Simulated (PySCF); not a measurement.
dichlorodifluoromethane (CCl$_{2}$F$_{2}$), singlet, geometry from GFN2-xTB; M06L/cc-pVDZ in PySCF.

Here is a job for PySCF.
```python
from pyscf import gto, scf, dft

mol = gto.M(
    atom='''
F    -0.075682   -1.184419   -1.007931
C    -0.027726   -0.338881    0.017943
F    -0.108659   -1.068669    1.127227
Cl   -1.405229    0.774041   -0.063665
Cl    1.512607    0.538375   -0.005824
''',
    basis='cc-pvdz',
    charge=0,
    spin=0,
    verbose=4,
)

mf = dft.RKS(mol)
mf.xc = 'm06l'
mf.grids.radi_method = dft.radi.gauss_chebyshev
mf.kernel()
```

Output, abridged:

```
PySCF version 2.14.0

[INPUT] verbose = 4
[INPUT] num. atoms = 5
[INPUT] num. electrons = 58
[INPUT] charge = 0
[INPUT] spin (= nelec alpha-beta = 2S) = 0
[INPUT] symmetry False subgroup None
[INPUT] Mole.unit = angstrom
[INPUT] Symbol           X                Y                Z      unit          X                Y                Z       unit  Magmom
[INPUT]  1 F     -0.075682000000  -1.184419000000  -1.007931000000 AA   -0.143018252559  -2.238227526731  -1.904713542459 Bohr   0.0
[INPUT]  2 C     -0.027726000000  -0.338881000000   0.017943000000 AA   -0.052394546530  -0.640392278819   0.033907355853 Bohr   0.0
[INPUT]  3 F     -0.108659000000  -1.068669000000   1.127227000000 AA   -0.205335750969  -2.019491727813   2.130150310215 Bohr   0.0
[INPUT]  4 Cl    -1.405229000000   0.774041000000  -0.063665000000 AA   -2.655497952296   1.462725499184  -0.120309413720 Bohr   0.0
[INPUT]  5 Cl     1.512607000000   0.538375000000  -0.005824000000 AA    2.858412964100   1.017381302313  -0.011005764949 Bohr   0.0

nuclear repulsion = 303.208338907917
number of shells = 25
number of NR pGTOs = 160
number of NR cGTOs = 78
basis = cc-pvdz
ecp = {}

******** <class 'pyscf.dft.rks.RKS'> ********
method = RKS
initial guess = minao
damping factor = 0
level_shift factor = 0
DIIS = <class 'pyscf.scf.diis.CDIIS'>
diis_start_cycle = 1
diis_space = 8
diis_damp = 0
SCF conv_tol = 1e-09
SCF conv_tol_grad = None
SCF max_cycles = 50
direct_scf = True
direct_scf_tol = 1e-13
XC library pyscf.dft.libxc version 7.1.2
    S. Lehtola, C. Steigemann, M. J. T. Oliveira, and M. A. L. Marques,  SoftwareX 7, 1–5 (2018)
XC functionals = m06l
    Y. Zhao and D. G. Truhlar,  J. Chem. Phys. 125, 194101 (2006)
    Y. Zhao and D. G. Truhlar,  J. Chem. Phys. 125, 194101 (2006)
    Y. Zhao and D. G. Truhlar,  Theor. Chem. Acc. 120, 215 (2008)
radial grids: Gauss-Chebyshev [JCP 108, 3226 (1998); DOI:10.1063/1.475719) radial grids
becke partition: Becke, JCP 88, 2547 (1988); DOI:10.1063/1.454033
pruning grids: <function nwchem_prune>
grids dens level: 3
symmetrized grids: False
atomic radii adjust function: <function treutler_atomic_radii_adjust>
small_rho_cutoff = 0
Set gradient conv threshold to 3.16228e-05
Initial guess from minao.
tot grids = 78784
init E= -1158.79938353725
  HOMO = -0.334455758792966  LUMO = -0.0390699459766148  gap/eV = 8.03786
cycle= 1 E= -1158.03132257229  delta_E= 0.768  |g|= 0.84  |ddm|= 2.19
  HOMO = -0.300919298290406  LUMO = -0.125529369191547  gap/eV = 4.77260
cycle= 2 E= -1157.64236096688  delta_E= 0.389  |g|= 1.69  |ddm|= 1.44
  HOMO = -0.296429613938754  LUMO = -0.0489988645518862  gap/eV = 6.73293
cycle= 3 E= -1158.1627389757  delta_E= -0.52  |g|= 0.0771  |ddm|= 1.01
  HOMO = -0.306922813814226  LUMO = -0.0643708596833683  gap/eV = 6.60017
cycle= 4 E= -1158.16361247759  delta_E= -0.000874  |g|= 0.0475  |ddm|= 0.108
  HOMO = -0.307085567416504  LUMO = -0.0616808074871518  gap/eV = 6.67780
cycle= 5 E= -1158.16410701221  delta_E= -0.000495  |g|= 0.0139  |ddm|= 0.0513
  HOMO = -0.305331850913754  LUMO = -0.060577146160754  gap/eV = 6.66011
cycle= 6 E= -1158.16415244349  delta_E= -4.54e-05  |g|= 0.00113  |ddm|= 0.0139
  HOMO = -0.305381355947145  LUMO = -0.0605561404490969  gap/eV = 6.66203
cycle= 7 E= -1158.16415274723  delta_E= -3.04e-07  |g|= 0.000246  |ddm|= 0.00114
  HOMO = -0.305396384461999  LUMO = -0.0605793851902394  gap/eV = 6.66181
cycle= 8 E= -1158.16415276202  delta_E= -1.48e-08  |g|= 7.39e-05  |ddm|= 0.000301
  HOMO = -0.305393914440847  LUMO = -0.0605804405796331  gap/eV = 6.66171
cycle= 9 E= -1158.16415276339  delta_E= -1.37e-09  |g|= 9.26e-06  |ddm|= 7.41e-05
  HOMO = -0.305393628870223  LUMO = -0.0605798761913778  gap/eV = 6.66172
cycle= 10 E= -1158.1641527634  delta_E= -1.55e-11  |g|= 2.28e-06  |ddm|= 9.84e-06
  HOMO = -0.305393849985874  LUMO = -0.0605798474030994  gap/eV = 6.66173
Extra cycle  E= -1158.16415276341  delta_E= -4.55e-13  |g|= 3.44e-06  |ddm|= 5.32e-06
converged SCF energy = -1158.16415276341
```
